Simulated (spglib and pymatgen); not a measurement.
Film: HoTlS2, R-3m, hexagonal axes (No. 166), a = b = 3.9917 Å, c = 22.4901 Å, α = β = 90.00°, γ = 120.00°.

Substrate: InP, F-43m (No. 216), a = b = c = 5.9039 Å, α = β = γ = 90.00°; face (111).

### Question
How well do low-index faces of HoTlS2 match InP (111)? Give a small common cell within about 3 % in length and 1 % in angle.

### Answer
One answer among several that fit: lattice matching after Zur and McGill, cells up to 250 Å², about 3 % in length and 1 % in angle, strain as put on the film; geometry alone, chemistry at the interface ignored.

| film face | film meshes | substrate meshes | area (Å²) | side 1 (Å) | side 2 (Å) | angle (°) | strain 1 (%) | strain 2 (%) |
|---|---|---|---|---|---|---|---|---|
| (001) | 13 | 12 | 181.1 | 14.46 | 14.46 | 60.0 | +0.5 | +0.5 |
| (100) | none | – | – | – | – | – | – | – |
| (110) | none | – | – | – | – | – | – | – |
| (012) | none | – | – | – | – | – | – | – |

InP: The structure is the DFT-relaxed one (GGA, GGA+U or r2SCAN) of Materials Project entry mp-20351.

The structure is the DFT-relaxed one (GGA, GGA+U or r2SCAN) of Materials Project entry mp-1007665. (spglib and pymatgen; tolerance 0.01 Å.)
